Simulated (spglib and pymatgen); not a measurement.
Given:

```cif
data_Co2P2Pr
_chemical_formula_sum 'Pr1 Co2 P2'
_space_group_name_H-M_alt 'P 1'
_space_group_IT_number 1
_cell_length_a 5.84857
_cell_length_b 5.84857
_cell_length_c 5.84857
_cell_angle_alpha 141.541
_cell_angle_beta 141.541
_cell_angle_gamma 55.521
loop_
_space_group_symop_operation_xyz
  'x, y, z'
loop_
_atom_site_label
_atom_site_type_symbol
_atom_site_fract_x
_atom_site_fract_y
_atom_site_fract_z
_atom_site_occupancy
Pr1 Pr 0.00000 0.00000 0.00000 1
Co1 Co 0.75000 0.25000 0.50000 1
Co2 Co 0.25000 0.75000 0.50000 1
P1 P 0.64482 0.64482 0.00000 1
P2 P 0.35518 0.35518 0.00000 1
```

Question: What is the symmetry of this crystal? Give space group, standard cell and sites.

Answer: Tetragonal, point group 4/mmm, Pearson symbol tI10; the primitive cell holds 5 atoms. Sites, in one of the equivalent choices of origin:

Space group I4/mmm (No. 139); a = 3.8525 Å, b = 3.8525 Å, c = 10.3508 Å, α = 90.00°, β = 90.00°, γ = 90.00°

| atom | site | symmetry | x | y | z |
|---|---|---|---|---|---|
| Pr | 2a | 4/mmm | 0.0000 | 0.0000 | 0.0000 |
| Co | 4d | -4m2 | 0.0000 | 0.5000 | 0.2500 |
| P | 4e | 4mm | 0.0000 | 0.0000 | 0.3552 |

The structure is the DFT-relaxed one (GGA, GGA+U or r2SCAN) of Materials Project entry mp-5054. By spglib and pymatgen, symprec 0.01 Å.
